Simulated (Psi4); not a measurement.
diethyl selenide (C4H10Se), singlet, geometry from GFN2-xTB. Base run: HF/STO-3G (Psi4).

Psi4 was given this input:
```
memory 2 GB

molecule {
0 1
C     2.62892039    0.23995088   -0.51478422
C     1.16401912    0.57806850   -0.70732806
Se    0.02879009   -0.45852966    0.54022977
C    -1.64661099    0.55551763    0.29044847
C    -2.27190143    0.36080923   -1.07626607
H     2.94412614    0.47055598    0.50108124
H     2.80360625   -0.81927688   -0.69543420
H     3.23817379    0.81636807   -1.20901691
H     0.96930729    1.63217152   -0.50031535
H     0.83921483    0.34076194   -1.72181483
H    -1.40987483    1.60456133    0.47919061
H    -2.30937647    0.19595360    1.07908233
H    -2.46853572   -0.69337127   -1.25921341
H    -1.61788681    0.73245917   -1.86215767
H    -3.21417997    0.90374736   -1.13163449
}

set {
  basis sto-3g
  stability_analysis check
  scf_type pk
}

energy('scf')
print_variables()
```

The bond that is stretched is that between atoms 13 and 5. A test that says stable can miss a lower solution.

Each row names what was changed in the base input (with any setting that the change needs).

```csv
change,ΔE vs base (kcal/mol),<S^2>
base,0.000,0.000
stability_analysis = follow; reference = uhf,0.000,0.000
bond × 1.25,27.22,0.000
stability_analysis = follow; reference = uhf; bond × 1.25,27.22,0.000
bond × 1.5,77.1,0.000
stability_analysis = follow; reference = uhf; bond × 1.5,75.6,0.207
bond × 1.8,138.0,0.000
stability_analysis = follow; reference = uhf; bond × 1.8,103.7,0.756
bond × 2.2,203.0,0.000
stability_analysis = follow; reference = uhf; bond × 2.2,113.2,0.956
bond × 3.0,272.7,0.000
stability_analysis = follow; reference = uhf; bond × 3.0,115.7,1.007
```

Psi4 reported an instability in these rows: stability_analysis = follow; reference = uhf; bond × 1.5; stability_analysis = follow; reference = uhf; bond × 1.8; stability_analysis = follow; reference = uhf; bond × 2.2; stability_analysis = follow; reference = uhf; bond × 3.0 (restricted rows aren't judged here).

Where a bond breaks into two radicals, a solution with restricted orbitals usually stops being the lowest and lies too high; an unrestricted one lies lower at the price of spin contamination, which <S^2> shows.
